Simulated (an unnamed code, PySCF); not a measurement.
Process, species as SMILES: COB(OC)N(C)C [N-dimethoxyboranyl-N-methylmethanamine] + 2 B (BH3) + 2 N (NH3) + 2 O (H2O) -> BN (BNH4) + 2 BO (H3BO) [borinic acid] + 2 CN (CH5N) [methanamine] + 2 CO (CH4O) [methanol]
Structures are relaxed separately at B3LYP-D3(BJ)/def2-TZVP in the unnamed code, one conformer each, not searched for the lowest. Frequencies are from the unnamed code or PySCF.

Property: bond separation energy (enthalpy at 298 K, with B3LYP-D3(BJ) rigid-rotor harmonic-oscillator terms), in eV. Valence correlation only, unless marked. No spin-orbit coupling. Non-relativistic. CBS marks a two-point X^-3 extrapolation of the correlation energy; Hartree-Fock from the larger set. The bracket is a focal-point correction in the basis named.

| level | program | bond separation energy (eV) |
|---|---|---|
| BLYP/def2-TZVPD | unnamed code | -0.89 |
| r2SCAN-D4/def2-TZVPD | unnamed code + dftd4 | -0.48 |
| PBE0/6-31G* | unnamed code | -0.81 |
| MP2/6-31G* | unnamed code | -0.47 |
| MP2/cc-pwCVTZ | unnamed code | -0.41 |
| RI-MP2/CBS(cc-pVTZ,cc-pVQZ) | unnamed code | -0.35 |
| SCS-MP2/cc-pVTZ | unnamed code | -0.48 |

Predict the RI-MP2/CBS(cc-pVTZ,cc-pVQZ)+[CCSD(T)-MP2]/cc-pVTZ result (unnamed code).

-0.40 eV, so SCS-MP2/cc-pVTZ differs from it by -0.08 eV.
